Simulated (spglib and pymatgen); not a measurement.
Space group Fddd, origin choice 1 (No. 70); a = 5.876 Å, b = 14.400 Å, c = 24.844 Å, α = β = γ = 90.00°

| atom | site | symmetry | x | y | z |
|---|---|---|---|---|---|
| Cs | 16g | ..2 | 0.0000 | 0.0000 | 0.3219 |
| V | 8b | 222 | 0.5000 | 0.5000 | 0.5000 |
| Ag | 8a | 222 | 0.0000 | 0.0000 | 0.0000 |
| S | 32h | 1 | 0.2972 | 0.0906 | 0.0518 |

Problem. Decompose the zone-centre vibrations into irreducible representations and say which are IR or Raman active.

Solution. Point group mmm, 16 atoms in the primitive cell, 48 modes. Γ = 4Ag + 6B1g + 7B2g + 7B3g + 4Au + 6B1u + 7B2u + 7B3u. Acoustic: B1u + B2u + B3u. IR active: 5B1u + 6B2u + 6B3u. Raman active: 4Ag + 6B1g + 7B2g + 7B3g. Silent: 4Au. (Labels as in phonopy's character tables, standard setting.)

Problem. Which tensor components does the point group allow?

Solution. 
- Point group = mmm
- Centre of inversion = yes
- Chiral (Sohncke) group = no
- Spontaneous polarisation = forbidden
- Dielectric tensor = 3 independent; non-zero ε11, ε22, ε33
- Piezoelectric tensor = all zero
- Elastic tensor = 9 independent; non-zero C11, C12, C13, C22, C23, C33, C44, C55, C66

(Cartesian frame: a along x, b in the xy plane; Voigt indices.)

Structure: Materials Project mp-8684, relaxed with DFT. (spglib and pymatgen; tolerance 0.01 Å.)
